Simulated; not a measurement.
We look at the formation energy of InP (distorted rock salt, Pnma) from the elements. Reaction: P (black phosphorus) + In (I4/mmm) → InP (distorted rock salt). The sign is products less reactants. The value is per atom of the solid.

InP (distorted rock salt, Pnma), 8 atoms in the cell; this is a structure built by hand that this text hasn't matched to a measured one, k-point mesh 10×8×4 on the run's own vectors.
```yaml
crystal:
  lattice:
    - [0.00000, 3.87588, 0.00000]
    - [0.00000, 0.00000, 3.85824]
    - [10.93264, 0.00000, 0.00000]
  atoms:
    - { symbol: In, position: [0.25000, 0.24859, 0.12500] }
    - { symbol: In, position: [0.75000, 0.74859, 0.37500] }
    - { symbol: In, position: [0.75000, 0.75141, 0.87500] }
    - { symbol: In, position: [0.25000, 0.25141, 0.62500] }
    - { symbol: P, position: [0.25000, 0.25111, 0.87500] }
    - { symbol: P, position: [0.75000, 0.75111, 0.62500] }
    - { symbol: P, position: [0.75000, 0.74889, 0.12500] }
    - { symbol: P, position: [0.25000, 0.24889, 0.37500] }
```

P (black phosphorus, Cmce), 4 atoms in the cell, k-point mesh 10×8×10 on the run's own vectors. Conventional cell: a = 3.3227 Å, b = 10.1944 Å, c = 4.1607 Å, α = 90.00°, β = 90.00°, γ = 90.00°.

In (I4/mmm), 1 atom in the cell, k-point mesh 24×24×24 on the run's own vectors. Conventional cell: a = 3.3743 Å, b = 3.3743 Å, c = 4.5822 Å, α = 90.00°, β = 90.00°, γ = 90.00°.

All numbers come from an electronic-structure code, plane waves with PAW, the program's default PAW set, cutoff 420 eV, 500 eV for r2SCAN. The structures are at rest with PBE+D3(BJ); other levels are single points on them. Neutral cells; Fermi-Dirac smearing of at most 0.10 eV in the solids, energies taken to zero width. The lattices are those relaxed with PBE+D3(BJ), so at other levels the solids can be strained, which adds to the spread. A dispersion term (D3(BJ), or D4 for r2SCAN) was computed beside these levels and is taken off wherever the name lacks it. The PAW files were made for PBE and serve at the other functionals too. Space groups of crystals are read within 0.01 Å. Static lattices, no vibrational contributions. The structures are the rest points that the relaxations reached, not proven lowest. Spin-orbit coupling is left out.

**Question.** Predict the value from PBE.

**Answer.** -0.01 eV/atom, for P (black phosphorus) + In (I4/mmm) → InP (distorted rock salt).

**Question.** What do the other levels give, and how wide is the spread?

**Answer.** 
| Functional | value (eV/atom) | less PBE |
|---|---|---|
| PBE+D3(BJ) | -0.03 | -0.02 |
| r2SCAN+D4 | -0.13 | -0.12 |

The levels shown span 0.12 eV/atom, from r2SCAN+D4 (-0.13) to PBE (-0.01).
